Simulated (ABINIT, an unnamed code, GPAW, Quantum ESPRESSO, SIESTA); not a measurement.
LiMg (P1, 4 atoms in the cell) computed with different codes at matched settings

Self-consistent single point, at a second geometry (lattice scaled by 0.98). First geometry:

```
CELL_PARAMETERS angstrom
      5.69707    -1.54409     0.00000
      5.69707     1.54409     0.00000
     -2.44633     0.00000     4.76380
ATOMIC_POSITIONS crystal
  Li 0.38775 0.35468 0.71732
  Li 0.60372 0.63891 0.28972
  Mg 0.13178 0.12768 0.79860
  Mg 0.87675 0.87872 0.19436
```

Shared settings, as the unnamed code writes them: kpoints.mp_grid.grid = 7 7 4; scf.occupations.method = fermi_dirac; scf.occupations.width = 0.136 eV. Potentials and cutoffs stand in the table.

```
code                                                                                                                                      model  ΔF from the first geometry (meV/atom)  pressure (GPa)  largest force (eV/Å)       cutoff
----------------  -----------------------------------------------------------------------------------------------------------------------------  -------------------------------------  --------------  --------------------  -----------
unnamed                                                                                                         PBEsol, PAW files made with PBE                                    6.8            1.75                 0.347       420 eV
ABINIT                                                           PBEsol, norm-conserving pseudopotentials (PseudoDojo nc-sr-04 PBEsol standard)                                    6.9            1.76                 0.348        84 Ry
GPAW                                                                                      PBEsol, GPAW PAW datasets PBEsol (made by gpaw-setup)                                    7.0            1.80                 0.349       850 eV
SIESTA            GGA PBEsol, numerical atomic orbitals TZP, PseudoDojo PBEsol standard norm-conserving potentials (rewritten from UPF to PSML)                                   16.2            3.08                 0.507  grid 350 Ry
Quantum ESPRESSO                                                                           PBEsol, GBRV 1.5 ultrasoft (PBESOL) pseudopotentials                                    6.8            1.77                 0.348        40 Ry
```

Size of the force on each atom (eV/Å): Sizes of forces hide their directions.

| code | Li1 | Li2 | Mg3 | Mg4 |
|---|---|---|---|---|
| unnamed code | 0.347 | 0.144 | 0.330 | 0.320 |
| ABINIT | 0.348 | 0.143 | 0.328 | 0.321 |
| GPAW | 0.349 | 0.145 | 0.331 | 0.321 |
| SIESTA | 0.403 | 0.194 | 0.507 | 0.434 |
| Quantum ESPRESSO | 0.348 | 0.144 | 0.330 | 0.320 |

The spread over the programs that give each value: ΔF from the first geometry within 9.4 meV/atom; pressure within 1.33 GPa; largest force within 0.160 eV/Å.

SIESTA uses small atom-centred bases, whose incompleteness enters pressures, forces and empty levels differently from a plane-wave cutoff. The unnamed code's pressure is given at a fixed set of plane waves, as the other plane-wave codes print theirs. In the pressure, SIESTA (by 1.31) lies more than 1 GPa from the median of the plane-wave programs. In the force vectors, SIESTA (by 0.179) lies more than 0.08 eV/Å from the median of the plane-wave programs.

The starting cell comes from a database of computed structures (which also holds hypothetical and non-ambient phases and stackings), without a prior relaxation at this level. Its atoms were displaced at random from the sites of space group no. 12. For this run, on top of that: lattice scaled by 0.98.

Left out of this page: CP2K (unsound by tests on forces, stress, charge or solver warnings).

Keys are those of the unnamed code.
